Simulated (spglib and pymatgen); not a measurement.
Space group P-3m1 (No. 164); a = b = 4.4704 Å, c = 7.2776 Å, α = β = 90.00°, γ = 120.00°

```json
[
 {"atom": "Eu", "site": "1a", "symmetry": "-3m.", "x": "0.0000", "y": "0.0000", "z": "0.0000"},
 {"atom": "Cd", "site": "2d", "symmetry": "3m.", "x": "0.6667", "y": "0.3333", "z": "0.3652"},
 {"atom": "As", "site": "2d", "symmetry": "3m.", "x": "0.3333", "y": "0.6667", "z": "0.2443"}
]
```

How many optical modes are there at Γ, of which symmetry, and which show in IR and Raman spectra?

Point group -3m, 5 atoms in the primitive cell, 15 modes. Γ = 2A1g + 2Eg + 3A2u + 3Eu. Acoustic: A2u + Eu. IR active: 2A2u + 2Eu. Raman active: 2A1g + 2Eg. Silent: none. (Labels as in phonopy's character tables, standard setting.)

Structure: Materials Project mp-1070314, relaxed with DFT. By spglib and pymatgen, symprec 0.01 Å.
